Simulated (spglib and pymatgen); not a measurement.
**MnO: one structure**

Here is the system:

```
CELL_PARAMETERS angstrom
      3.15461     0.00000     0.00000
      0.00000     4.39706     0.00000
      0.00000     0.00000     3.09660
ATOMIC_POSITIONS crystal
  Mn 0.00000 0.50000 0.27172
  Mn 0.50000 0.00000 0.72828
  O  0.50000 0.50000 0.76378
  O  0.00000 0.00000 0.23622
```

Task: Reduce this cell to its standard setting and name the space group.

Result: Orthorhombic, point group mmm, Pearson symbol oP4; the primitive cell holds 4 atoms. Sites, in one of the equivalent choices of origin:

Space group Pmmn, origin choice 1 (No. 59); a = 3.1546 Å, b = 4.3971 Å, c = 3.0966 Å, α = 90.00°, β = 90.00°, γ = 90.00°

```
atom  site  symmetry       x       y       z
----  ----  --------  ------  ------  ------
Mn      2b       mm2  0.0000  0.5000  0.2717
O       2a       mm2  0.0000  0.0000  0.2362
```

The structure is the DFT-relaxed one (GGA, GGA+U or r2SCAN) of Materials Project entry mp-1232659. (spglib and pymatgen; tolerance 0.01 Å.)
